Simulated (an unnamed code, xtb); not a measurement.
Pulling on the Si1–H4 bond in H2I2Si (SMILES I[SiH2]I) (multiplicity 1 held, fragments rigid). Energies count from the point at 1.473 Å.
Geometry at that point (charge 0, multiplicity 1):
```xyz
5

Si    -0.012    -1.178     0.039
I      2.030     0.173     0.018
I     -2.026     0.214    -0.031
H     -0.035    -1.962     1.286
H     -0.007    -2.044    -1.152
```

U- levels take the lowest unrestricted solution at each point, which mixes spins at long bonds. Active spaces are followed from a long bond inwards. Levels need not reach the same state.

Frozen-core correlation. Filled d and f shells under p-block atoms count as core.

Programs: unnamed code; xtb for the GFN methods.  In def2 rows elements past Kr take small-core potentials, without spin–orbit coupling. The GFN methods have no spin term and hold the electronic entropy of 300 K.

Energies in kJ/mol.

```json
[
 {"R (Å)": "1.178", "GFN2-xTB": "156", "U-SCS-MP2/def2-TZVPP": "123", "U-CCSD(T)/def2-TZVPP": "125", "FIC-MRCISD+Q on CASSCF(2,2)/def2-TZVPP": "124"},
 {"R (Å)": "1.325", "GFN2-xTB": "20", "U-SCS-MP2/def2-TZVPP": "23", "U-CCSD(T)/def2-TZVPP": "24", "FIC-MRCISD+Q on CASSCF(2,2)/def2-TZVPP": "24"},
 {"R (Å)": "1.473", "GFN2-xTB": "0", "U-SCS-MP2/def2-TZVPP": "0", "U-CCSD(T)/def2-TZVPP": "0", "FIC-MRCISD+Q on CASSCF(2,2)/def2-TZVPP": "0"},
 {"R (Å)": "1.620", "GFN2-xTB": "19", "U-SCS-MP2/def2-TZVPP": "18", "U-CCSD(T)/def2-TZVPP": "16", "FIC-MRCISD+Q on CASSCF(2,2)/def2-TZVPP": "16"},
 {"R (Å)": "1.767", "GFN2-xTB": "50", "U-SCS-MP2/def2-TZVPP": "56", "U-CCSD(T)/def2-TZVPP": "52", "FIC-MRCISD+Q on CASSCF(2,2)/def2-TZVPP": "52"},
 {"R (Å)": "1.988", "GFN2-xTB": "104", "U-SCS-MP2/def2-TZVPP": "128", "U-CCSD(T)/def2-TZVPP": "120", "FIC-MRCISD+Q on CASSCF(2,2)/def2-TZVPP": "120"},
 {"R (Å)": "2.209", "GFN2-xTB": "162", "U-SCS-MP2/def2-TZVPP": "229", "U-CCSD(T)/def2-TZVPP": "189", "FIC-MRCISD+Q on CASSCF(2,2)/def2-TZVPP": "188"},
 {"R (Å)": "2.577", "GFN2-xTB": "253", "U-SCS-MP2/def2-TZVPP": "334", "U-CCSD(T)/def2-TZVPP": "285", "FIC-MRCISD+Q on CASSCF(2,2)/def2-TZVPP": "278"},
 {"R (Å)": "2.945", "GFN2-xTB": "326", "U-SCS-MP2/def2-TZVPP": "367", "U-CCSD(T)/def2-TZVPP": "346", "FIC-MRCISD+Q on CASSCF(2,2)/def2-TZVPP": "334"},
 {"R (Å)": "3.387", "GFN2-xTB": "386", "U-SCS-MP2/def2-TZVPP": "379", "U-CCSD(T)/def2-TZVPP": "371", "FIC-MRCISD+Q on CASSCF(2,2)/def2-TZVPP": "365"},
 {"R (Å)": "3.976", "GFN2-xTB": "425", "U-SCS-MP2/def2-TZVPP": "383", "U-CCSD(T)/def2-TZVPP": "377", "FIC-MRCISD+Q on CASSCF(2,2)/def2-TZVPP": "378"},
 {"R (Å)": "4.713", "GFN2-xTB": "439", "U-SCS-MP2/def2-TZVPP": "384", "U-CCSD(T)/def2-TZVPP": "378", "FIC-MRCISD+Q on CASSCF(2,2)/def2-TZVPP": "381"}
]
```

Doubts at one or more of the structures used: a spin-contaminated determinant (U-SCS-MP2/def2-TZVPP, U-CCSD(T)/def2-TZVPP); T1 above 0.05 (U-CCSD(T)/def2-TZVPP).
